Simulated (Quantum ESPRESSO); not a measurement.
Field gradients of Rb2LiAlF6 from PBE PAW (JTH datasets; density from pw.x of a modified build of Quantum ESPRESSO, gradients reconstructed from it by a script). The input of pw.x:

```
&CONTROL
  calculation = 'scf'
  prefix = 'x'
  pseudo_dir = './pseudo'
  outdir = './out'
  tprnfor = .true.
/
&SYSTEM
  ibrav = 0
  nat = 10
  ntyp = 4
  ecutwfc = 45
  ecutrho = 180
  occupations = 'fixed'
  nbnd = 37
/
&ELECTRONS
  conv_thr = 1e-11
/
ATOMIC_SPECIES
Rb 85.468 Rb.GGA_PBE-JTH.UPF
Li 6.940 Li.GGA_PBE-JTH.UPF
Al 26.982 Al.GGA_PBE-JTH.UPF
F 18.998 F.GGA_PBE-JTH.UPF
CELL_PARAMETERS angstrom
    0.000000000000     4.113945000000     4.113945000000
    4.113945000000     0.000000000000     4.113945000000
    4.113945000000     4.113945000000     0.000000000000
ATOMIC_POSITIONS crystal
Rb     0.750000000000     0.750000000000     0.750000000000
Rb     0.250000000000     0.250000000000     0.250000000000
Li     0.500000000000     0.500000000000     0.500000000000
Al     0.000000000000     0.000000000000    -0.000000000000
F      0.774180000000     0.225820000000     0.225820000000
F      0.225820000000     0.774180000000     0.774180000000
F      0.225820000000     0.774180000000     0.225820000000
F      0.774180000000     0.225820000000     0.774180000000
F      0.225820000000     0.225820000000     0.774180000000
F      0.774180000000     0.774180000000     0.225820000000
K_POINTS automatic
5 5 5 0 0 0
```
Geometry: a computed entry of the Materials Project; it was not checked against measured cells. It is Rb2LiAlF6 in Fm-3m; whether this form has been observed was not checked. Stability against distortions was not tested.

Vzz is the sum of three terms, each taken along its main axis: the smooth valence density, the ions (nucleus and frozen core) with the augmentation charges of all other spheres, and the all-electron minus smooth density in the atom's own sphere. The split hangs on the datasets.  Cores are frozen. Against all-electron runs on small test molecules, this scheme's |Vzz| missed by −6 to +4 % (−29 % in KF) on F.

```tsv
site	smooth valence density	ions and other spheres	own sphere	Vzz (a.u.)
F (atoms 5, 6, 7, 8, 9, 10)	0.029	0.112	___	___
```

### Question
What belongs in the gaps?

### Answer

- F (atoms 5, 6, 7, 8, 9, 10), own sphere: 0.683
- F (atoms 5, 6, 7, 8, 9, 10), Vzz (a.u.): 0.823
